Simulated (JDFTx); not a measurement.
An input for a modified build of JDFTx (YIn(100), linear PCM (GLSSA13), water, 0.5 M NaF; bohr, hartree) and the course of its log:

```
lattice \
  7.1042741874 0.0000000000 0.0000000000 \
  0.0000000000 7.1042741874 0.0000000000 \
  0.0000000000 0.0000000000 37.4165772676
coords-type Lattice
ion In 0.0000000000 0.0000000000 0.0000000000 0
ion Y 0.5000000000 0.5000000000 -0.0917838736 0
ion Y 0.5000000000 0.5000000000 0.0917838736 0
ion-species pseudo/in_pbe_v1.4.upf
ion-species pseudo/y_pbe_v1.4.upf
elec-cutoff 20 100
elec-ex-corr gga-PBE
coulomb-interaction Slab 001
coulomb-truncation-embed 0 0 0
kpoint-folding 6 6 1
elec-smearing Fermi 0.01
elec-n-bands 26
electronic-scf nIterations 100 energyDiffThreshold 1e-08
fluid LinearPCM
pcm-variant GLSSA13
fluid-solvent H2O
fluid-cation Na+ 0.5
fluid-anion F- 0.5
fluid-minimize nIterations 400 knormThreshold 1e-12
wavefunction read vac.wfns
elec-initial-eigenvals vac.eigenvals
dump-name f0.$VAR
dump End State Ecomponents EigStats BandEigs Forces ElecDensity IonicPositions Fillings Kpoints Dtot FluidDebug BoundCharge FluidDensity
```

```
[one cycle in 5 is shown, and the last three; fluid-solver lines are left out]
	FillingsUpdate:  mu: -0.101083105  nElectrons: 35.000000
SCF: Cycle:  0   F: -135.478295290574550   dF: -1.826e-03   |Residual|: 6.766e-03   |deigs|: 5.864e-04
	FillingsUpdate:  mu: -0.034795047  nElectrons: 35.000000
SCF: Cycle:  5   F: -135.421400114488620   dF: +6.068e-02   |Residual|: 3.189e-02   |deigs|: 5.208e-02
	FillingsUpdate:  mu: -0.068617002  nElectrons: 35.000000
SCF: Cycle: 10   F: -135.481474210759444   dF: +1.448e-03   |Residual|: 1.240e-02   |deigs|: 8.618e-04
	FillingsUpdate:  mu: -0.053670969  nElectrons: 35.000000
SCF: Cycle: 15   F: -135.474516901735655   dF: +6.151e-03   |Residual|: 1.709e-02   |deigs|: 1.215e-02
	FillingsUpdate:  mu: -0.049998732  nElectrons: 35.000000
SCF: Cycle: 20   F: -135.476000646513313   dF: -1.052e-03   |Residual|: 1.503e-02   |deigs|: 5.866e-04
	FillingsUpdate:  mu: -0.063042868  nElectrons: 35.000000
SCF: Cycle: 25   F: -135.485285883233928   dF: +5.860e-04   |Residual|: 8.011e-03   |deigs|: 1.221e-02
	FillingsUpdate:  mu: -0.053850530  nElectrons: 35.000000
SCF: Cycle: 30   F: -135.485421343661415   dF: -7.540e-04   |Residual|: 9.684e-03   |deigs|: 1.804e-03
	FillingsUpdate:  mu: -0.066886926  nElectrons: 35.000000
SCF: Cycle: 35   F: -135.484551302896108   dF: -1.445e-03   |Residual|: 1.003e-02   |deigs|: 4.943e-03
	FillingsUpdate:  mu: -0.060838566  nElectrons: 35.000000
SCF: Cycle: 40   F: -135.485308886852977   dF: +8.872e-04   |Residual|: 6.606e-03   |deigs|: 7.607e-04
	FillingsUpdate:  mu: -0.063736690  nElectrons: 35.000000
SCF: Cycle: 45   F: -135.486986782746385   dF: -4.965e-04   |Residual|: 3.206e-03   |deigs|: 1.156e-03
	FillingsUpdate:  mu: -0.060577962  nElectrons: 35.000000
SCF: Cycle: 50   F: -135.488226537247385   dF: -2.022e-03   |Residual|: 3.732e-03   |deigs|: 3.845e-03
	FillingsUpdate:  mu: -0.056724552  nElectrons: 35.000000
SCF: Cycle: 55   F: -135.489472989647595   dF: +5.515e-04   |Residual|: 6.374e-03   |deigs|: 1.278e-03
	FillingsUpdate:  mu: -0.048751575  nElectrons: 35.000000
SCF: Cycle: 60   F: -135.485441237214587   dF: -1.547e-04   |Residual|: 7.863e-03   |deigs|: 5.380e-03
	FillingsUpdate:  mu: -0.051473632  nElectrons: 35.000000
SCF: Cycle: 65   F: -135.489863835478275   dF: -3.297e-04   |Residual|: 5.456e-03   |deigs|: 1.386e-03
	FillingsUpdate:  mu: -0.054662705  nElectrons: 35.000000
SCF: Cycle: 70   F: -135.489741144936573   dF: -2.526e-04   |Residual|: 6.982e-03   |deigs|: 2.289e-03
	FillingsUpdate:  mu: -0.050531068  nElectrons: 35.000000
SCF: Cycle: 75   F: -135.489011471238456   dF: +4.172e-04   |Residual|: 3.697e-03   |deigs|: 6.786e-03
	FillingsUpdate:  mu: -0.052492278  nElectrons: 35.000000
SCF: Cycle: 80   F: -135.489674050027702   dF: -4.182e-03   |Residual|: 8.403e-03   |deigs|: 1.258e-02
	FillingsUpdate:  mu: -0.054053211  nElectrons: 35.000000
SCF: Cycle: 85   F: -135.488616178184969   dF: -1.212e-03   |Residual|: 1.190e-02   |deigs|: 8.868e-04
	FillingsUpdate:  mu: -0.051553136  nElectrons: 35.000000
SCF: Cycle: 90   F: -135.488710506626092   dF: -1.144e-02   |Residual|: 3.916e-03   |deigs|: 1.627e-02
	FillingsUpdate:  mu: -0.058858307  nElectrons: 35.000000
SCF: Cycle: 95   F: -135.491274131601301   dF: -5.298e-04   |Residual|: 5.401e-03   |deigs|: 1.289e-03
	FillingsUpdate:  mu: -0.056270299  nElectrons: 35.000000
SCF: Cycle: 97   F: -135.490289798287847   dF: +1.002e-03   |Residual|: 6.628e-03   |deigs|: 2.360e-03
	FillingsUpdate:  mu: -0.055763065  nElectrons: 35.000000
SCF: Cycle: 98   F: -135.491698942215635   dF: -1.409e-03   |Residual|: 8.086e-03   |deigs|: 2.239e-03
	FillingsUpdate:  mu: -0.052868924  nElectrons: 35.000000
SCF: Cycle: 99   F: -135.489826068917864   dF: +1.873e-03   |Residual|: 5.554e-03   |deigs|: 4.006e-03
SCF: None of the convergence criteria satisfied after 100 iterations.
IonicMinimize: Iter:   0  F: -135.489826068917864  |grad|_K:  0.000e+00
IonicMinimize: Converged (|grad|_K<1.000000e-04).
```

This run gave no converged result. The electronic loop ended without meeting its threshold, so the last energy, levels and forces aren't results.
